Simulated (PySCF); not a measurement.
Gas-phase reaction: 4 C₂H₃Cl + 2 H₂ = 4 CH₂Cl + C₄H₈ (isobutene)

Computed with PySCF and rigid-rotor harmonic-oscillator thermochemistry at 1 bar. † marks an energy on the PBE0/def2-TZVP geometry and frequencies; other levels use their own. 6-31G* has spherical d functions here. Open shells (unrestricted): CH₂Cl (multiplicity 2); the rest are closed-shell singlets. B3LYP is the form with VWN-RPA correlation. CH₂Cl: computed as isolated molecules; such fragments, hydroxides, amides, oligomers or adducts are transient or little studied in the gas. The harmonic model lacks anharmonicity and excited electronic states, which grow with temperature; levels with a mode under 35 cm⁻¹ are left out. Internal rotation in C₄H₈ (isobutene) is treated as a harmonic vibration of one conformer, which makes the entropy rough. Warning, point group unlike the PBE0 one: CH₂Cl (B3LYP/6-31G*).

ΔH° and ΔS° at 298 K: B3LYP/6-31G* 313 kJ, -3 J/K; B3LYP/def2-TZVP† 324 kJ, -39 J/K; PBE/def2-TZVP† 327 kJ, -39 J/K; PBE0/def2-TZVP 282 kJ, -39 J/K; r2SCAN/def2-TZVP† 272 kJ, -39 J/K; ωB97M-V/def2-TZVP† 341 kJ, -39 J/K.

Task: With the heat capacities included, give log10 K (1 bar) at 800, 1400, 1600, 1800, 2500 K from B3LYP/6-31G*, B3LYP/def2-TZVP†, PBE/def2-TZVP†, PBE0/def2-TZVP, r2SCAN/def2-TZVP†, ωB97M-V/def2-TZVP†.

Result: 
| T (K) | B3LYP/6-31G* | B3LYP/def2-TZVP† | PBE/def2-TZVP† | PBE0/def2-TZVP | r2SCAN/def2-TZVP† | ωB97M-V/def2-TZVP† |
|---|---|---|---|---|---|---|
| 800 | -20.7 | -23.3 | -23.5 | -20.6 | -19.9 | -24.4 |
| 1400 | -12.1 | -14.4 | -14.5 | -12.8 | -12.4 | -15.0 |
| 1600 | -10.7 | -12.9 | -13.0 | -11.5 | -11.2 | -13.4 |
| 1800 | -9.6 | -11.7 | -11.8 | -10.5 | -10.2 | -12.2 |
| 2500 | -7.0 | -9.1 | -9.1 | -8.2 | -8.0 | -9.4 |
